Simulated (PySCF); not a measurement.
Gas-phase reaction: 2 Sb + 6 HF ⇌ 2 SbF₃ + 3 H₂

Energies from PySCF (xtb for GFN2), thermal terms from the rigid-rotor harmonic-oscillator model, ideal gas at 1 bar. † marks an energy on the PBE0/def2-TZVP geometry and frequencies; other levels use their own. MP2 freezes the core. Open shells (unrestricted): Sb (multiplicity 4); the rest are closed-shell singlets. GFN2 has no spin-polarisation term. B3LYP is the form with VWN-RPA correlation. Sb: scalar-relativistic def2 core potential, no spin-orbit coupling. MP2 isn't extrapolated to the basis-set limit; its ΔH°(298 K) is -381.4 kJ in def2-SVP and -468.4 kJ in def2-TZVPP. The harmonic model lacks anharmonicity and excited electronic states, which grow with temperature; levels with a mode under 35 cm⁻¹ are left out.

```csv
level,"ΔE electronic, kJ","ΔH°(298 K), kJ","ΔS°(298 K), J/K","ΔG°(800 K), kJ"
B3LYP/def2-TZVP†,-596,-643,-405,-324
BLYP/def2-TZVP†,-659,-706,-405,-387
GFN2-xTB,-970,-1022,-374,-730
M06-2X/def2-TZVP†,-484,-531,-405,-211
MP2/def2-TZVPP†,-422,-468,-405,-149
ωB97M-V/def2-TZVP†,-574,-620,-405,-301
```
ΔH° is lowest at GFN2-xTB and highest at MP2/def2-TZVPP†. No reference value is set beside these.
